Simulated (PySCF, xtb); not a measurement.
Bonds broken one at a time in the series formyl-X. All species are isolated molecules in the gas phase. One relaxed conformer stands for each flexible species; it need not be the lowest. Strings in code marks are SMILES.

Quantity: homolytic bond dissociation enthalpy at 298 K (no spin–orbit term), in eV. Thermal and zero-point terms are GFN2-xTB rigid-rotor harmonic values (xtb).

A: C–C bond of `CC(=O)C=O` (O–C–C–O torsion 180°), giving `O=[C]C=O` and `[CH3]`
B: C–C bond of `C=CC=O` (C–C–C–O torsion 180°), giving `[CH]=C` and `[CH]=O`
C: S–C bond of `CSC=O` (C–S–C–O torsion 0°), giving `C[S]` and `[CH]=O`
D: C–C bond of `CC=O`, giving `[CH3]` and `[CH]=O`
E: N–C bond of `NC=O`, giving `[CH]=O` and `[NH2]`
F: C–O bond of `COC=O` (C–O–C–O torsion 0°), giving `[CH3]` and `[O]C=O`

### Question
Order them by homolytic bond dissociation enthalpy at 298 K (no spin–orbit term) (lowest first) at the level PBE-D3(BJ)/def2-TZVP // PBE0-D3(BJ)/def2-TZVP (PySCF).

### Answer
A (3.31 eV), C (3.46 eV), F (3.49 eV), D (3.68 eV), B (4.17 eV), E (4.50 eV)
